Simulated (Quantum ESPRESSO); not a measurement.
# A worked fit of the energy against the cutoff, with one run withheld: KI (I4mm, 2 atoms in the cell)

```xyz
2
Lattice="0.0000 3.5173 3.5173 3.5173 0.0000 3.5173 3.5173 3.5173 0.0000" Properties=species:S:1:pos:R:3 pbc="T T T"
K      0.0000     0.0000     0.0500
I      3.5173     3.5173     3.5173
```

Level of theory: LDA (PZ), GBRV 1.5 ultrasoft (LDA) pseudopotentials (plane waves; Quantum ESPRESSO 7.5).

Base settings: ecutwfc = 40 Ry; ecutrho = 200 Ry; occupations = smearing; smearing = fermi-dirac; degauss = 0.0036749 Ry; potentials = {K: k_lda_v1.4.uspp.F.UPF, I: i_lda_v1.uspp.F.UPF}; K_POINTS = automatic 2 2 2 0 0 0; conv_thr = 1e-11 Ry; mixing_beta = 0.4.

The last step of the ladder, which sets the zero, is ecutwfc = 96 Ry.

The starting cell has typed, rounded lattice constants, without a prior relaxation at this level. Its lattice was rescaled by up to half a per cent. One atom was moved a little off its site on purpose.

An empirical form for the window shown: the miss falls exponentially with the largest wave vector, which goes as √cutoff: ln(ΔF) = a + b·√cutoff.

| ecutwfc | √cutoff (√Ry) | F less the last step's (meV/atom) | ln of it |
|---|---|---|---|
| 32 Ry | 5.657 | 105.54 | 4.659 |
| 36 Ry | 6.000 | ? | ? |
| 40 Ry | 6.325 | 21.54 | 3.070 |
| 44 Ry | 6.633 | 9.74 | 2.276 |
| 48 Ry | 6.928 | 6.50 | 1.872 |

### Question
Fit the line to the 4 rows given and predict the withheld one.

### Answer
Means: x̄ = 6.3857, ȳ = 2.9692. Σ(x − x̄)(y − ȳ) = -2.004 and Σ(x − x̄)² = 0.8899, so b = -2.252 and a = ȳ − b·x̄ = 17.350; ΔF halves for each 0.31 in √cutoff. The largest residual of the fitted rows is 0.14. At x = 6.000 the line gives 3.838, that is 46.4 meV/atom. The run gave 50.79 meV/atom, a miss of 4.39 meV/atom (9 %). The table is a window of a longer ladder. The rows were chosen because the form fits them, the withheld one included, so this shows the method and is no test of the form.

Left out of this page: 11 runs of the series outside the window shown, repeating another row's setting, or not comparable.
